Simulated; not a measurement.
Species: C2H4OS, charge 0, singlet. C2H4OS (SMILES O=CCS).
B3LYP-D3(BJ)/def2-TZVP minimum from the program:
```xyz
8

O     -2.1687     0.1117    -0.3477
C     -1.2028    -0.0459     0.3491
C      0.0754     0.7419     0.2119
S      1.4625    -0.3796    -0.2047
H     -1.1882    -0.8196     1.1448
H      0.3035     1.2794     1.1332
H     -0.0157     1.4517    -0.6081
H      1.6150    -0.9086     1.0208
```
Charge 0, spin multiplicity 1.

Total energies in cc-pV(D+d)Z, 24 correlated electrons, 8 frozen orbitals. Radicals and triplets start from unrestricted determinants; spin-orbit coupling is neglected. Cores are frozen in correlated methods. No relativity.

```tsv
method	program	energy (Eh)	minus CCSDT(Q) (mEh)
HF	unnamed code	-550.45795	649.41
MP2	unnamed code	-551.04467	62.69
CCSD	unnamed code	-551.08446	22.90
CCSD(T)	unnamed code	-551.10465	2.70
CCSDT(Q)	unnamed code	-551.10735	0.00
```

Rough core times of the program's runs on a shared machine: CCSD(T) under 20 s, CCSDT(Q) 60 min.
